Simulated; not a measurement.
## Quick settings and what they miss: AlCu3 (P1, 4 atoms in the cell)

Self-consistent single point.

```
CELL_PARAMETERS angstrom
      0.00000     2.88801     2.88801
      2.88801     0.00000     2.88801
      2.88801     2.88801     0.00000
ATOMIC_POSITIONS crystal
  Al 0.95944 0.01432 0.03358
  Cu 0.50049 0.49796 0.51802
  Cu 0.25774 0.25668 0.21622
  Cu 0.78233 0.73104 0.73218
```

Level of theory: PBEsol, PAW files made with PBE (plane waves).

Base settings: basis.ecutwfc = 30.9 Ry; kpoints.mp_grid.grid = 7 7 7; hamiltonian.xc = pbesol; hamiltonian.pseudopotentials = {kind: paw} (the program's default PAW files); scf.occupations.method = fermi_dirac; scf.occupations.width = 0.0073 Ry.

Tight run (finer mesh or higher cutoff; not a proven limit): basis.ecutwfc: 30.9 Ry → 43.4 Ry; kpoints.mp_grid.grid: 7 7 7 → 10 10 10; scf.convergence.dr2_threshold: default (1e-07 eV) → 1e-09 eV. It gave Fermi level (on the code's own zero) 15.00 eV; pressure 2.65 GPa; largest force (vector length) 1.571 eV/Å.

Quick runs, as changes from the base:
- A: the base itself
- B: basis.ecutwfc: 30.9 Ry → 15.4 Ry; kpoints.mp_grid.grid: 7 7 7 → 4 4 4
- C: basis.ecutwfc: 30.9 Ry → 18.4 Ry; kpoints.mp_grid.grid: 7 7 7 → 6 6 6; hamiltonian.xc: pbesol → lda; scf.occupations.method: fermi_dirac → methfessel_paxton; scf.occupations.width: 0.0073 Ry → 0.0367 Ry [LDA (PW92)]
- D: basis.ecutwfc: 30.9 Ry → 18.4 Ry; kpoints.mp_grid.grid: 7 7 7 → 1 1 1
- E: basis.ecutwfc: 30.9 Ry → 18.4 Ry; kpoints.mp_grid.grid: 7 7 7 → 3 3 3; kpoints.mp_grid.shift: default → 0.5 0.5 0.5
- F: basis.ecutwfc: 30.9 Ry → 21.7 Ry; kpoints.mp_grid.grid: 7 7 7 → 4 4 4; scf.occupations.method: fermi_dirac → cold; scf.occupations.width: 0.0073 Ry → 0.02 Ry

Energies are extrapolated to zero smearing width, which holds to low order in the width alone.

Dashes: energy of C, another energy zero.

† marks runs with another functional, U, potentials or spin treatment: their distance from the tight run is not a convergence error alone.

The count of work is k-points × plane waves × bands × iterations; it is no time. 

Pressures in the table are the program's without its Pulay estimate, at a fixed set of plane waves; the tight run's value above holds the estimate.

The starting cell comes from a database of computed structures (which also holds hypothetical and non-ambient phases and stackings), without a prior relaxation at this level. Its atoms were displaced at random from the sites of space group no. 225. Spin polarisation is off. In the base run, forces exceed 1 eV/Å.

```
run  energy less tight (meV/atom)  pressure less tight (GPa)  largest miss in a force vector (eV/Å)  count of work / tight
---  ----------------------------  -------------------------  -------------------------------------  ---------------------
A                            -4.6                      -0.29                                  0.029                   0.13
B                          5256.5                    -351.83                                  0.291                 0.0096
C†                              –                     -98.90                                  0.405                  0.043
D                          6169.6                     -98.41                                  5.686                0.00048
E                          1068.7                     -94.24                                  0.296                 0.0036
F                           170.9                     -18.81                                  0.056                  0.014
```

Among the runs at the tight run's level, the energy misses run from 4.6 to 6169.6 meV/atom.

Keys are those of the program.
